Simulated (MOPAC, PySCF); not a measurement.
C2H4GeO, SMILES `[CH3][Ge][CH]=O` (lower singlet; C–Ge–C–O torsion 91°), neutral singlet in the gas phase. This singlet lies 0.83 eV below the relaxed triplet at the level frozen-core CCSD(T)/cc-pVDZ // B3LYP-D3(BJ)/def2-TZVP (unnamed code).

Cartesian coordinates (Å):
```xyz
8

C     -1.2782    -0.0900     0.0287
Ge     0.1841     0.1845     1.3913
C      1.6291     0.2703    -0.0149
O      1.9241    -0.9143    -0.0446
H     -1.4117     0.8035    -0.5870
H     -2.2202    -0.3307     0.5200
H     -0.9993    -0.9147    -0.6313
H      2.1721     0.9914    -0.6623
```
Charge 0, multiplicity 1.

All levels are single points at this geometry (B3LYP-D3(BJ)/def2-TZVP); Pople sets use spherical d functions. Orbital energies aren't observables, and empty levels follow the basis.

```tsv
level	HOMO (eV)	LUMO (eV)	gap (eV)	dipole (D)	vertical IE, Delta-SCF (eV)
B3LYP-D3(BJ)/def2-TZVP in PySCF	-6.18	-2.42	3.76	2.23	–
PBE-D3(BJ)/def2-TZVP in PySCF	-5.22	-2.96	2.26	2.04	–
B3LYP/3-21G in PySCF	-5.83	-2.15	3.68	2.21	–
B3LYP/6-311+G** (LANL2DZ on Ge) in PySCF	-6.21	-2.48	3.73	2.46	–
B3LYP/6-31G* in PySCF	-6.00	-2.29	3.71	2.23	8.38
B3LYP/LANL2DZ in PySCF	-6.04	-2.32	3.72	2.48	–
PBE/6-31G* in PySCF	-5.05	-2.82	2.23	2.12	8.16
SVWN5/6-31G* in PySCF	-5.17	-3.03	2.13	2.20	8.34
HF/6-31G* in PySCF	-8.80	0.90	9.69	2.79	–
HF/STO-3G in PySCF	-6.14	4.84	10.97	1.69	–
AM1 in MOPAC	-8.52	-1.61	6.91	1.80	–
PM6 in MOPAC	-8.21	-1.24	6.97	2.71	–
PM7 in MOPAC	-8.17	-1.30	6.87	2.65	–
```
